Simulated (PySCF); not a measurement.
Gas-phase reaction: B(CH₃)₃ + 3 CH₃ → BH₃ + 3 C₂H₅

Energies from PySCF, thermal terms from the rigid-rotor harmonic-oscillator model, ideal gas at 1 bar. † marks an energy on the PBE0/def2-TZVP geometry and frequencies. MP2 freezes the core. Open shells (unrestricted): CH₃ (multiplicity 2), C₂H₅ (multiplicity 2); the rest are closed-shell singlets. MP2 isn't extrapolated to the basis-set limit.

PBE0/def2-SVP† gives ΔH°(298 K) = 125 kJ.

Q: What do r2SCAN/def2-TZVP†, MP2/def2-SVP†, MP2/def2-TZVPP† give?

A: r2SCAN/def2-TZVP†: 143 kJ; MP2/def2-SVP†: 140 kJ; MP2/def2-TZVPP†: 149 kJ. For scale, ΔH°(298 K) is 125 kJ at this level, 138 kJ at ωB97M-V/def2-TZVP†, and runs from 105 to 149 kJ over the 18 levels computed.
